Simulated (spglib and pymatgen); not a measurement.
**TaS₂: a form to analyse**

```yaml
crystal:
  lattice:
    - [0.00000, 11.43101, 2.89574]
    - [1.67176, 0.00000, 2.89574]
    - [1.67176, 11.43101, 0.00000]
  atoms:
    - { symbol: Ta, position: [0.92443, 0.92443, 0.07557] }
    - { symbol: S, position: [0.18994, 0.32564, 0.67436] }
    - { symbol: S, position: [0.32564, 0.18994, 0.81006] }
```

Task: Compute the reciprocal basis b1, b2, b3 (a_i·b_j = 2π δ_ij).

Result: rows in 1/Å:
```
-1.8792   0.2748   1.0849
 1.8792  -0.2748   1.0849
 1.8792   0.2748  -1.0849
```

Zone volume 2.241 Å⁻³.

Task: Reduce the Γ-centred 8×8×8 Monkhorst–Pack mesh by symmetry and time reversal: how many points are left?

Result: 95 of 512.

The structure is the DFT-relaxed one (GGA, GGA+U or r2SCAN) of Materials Project entry mp-1411. Worked out with spglib and pymatgen to 0.01 Å.
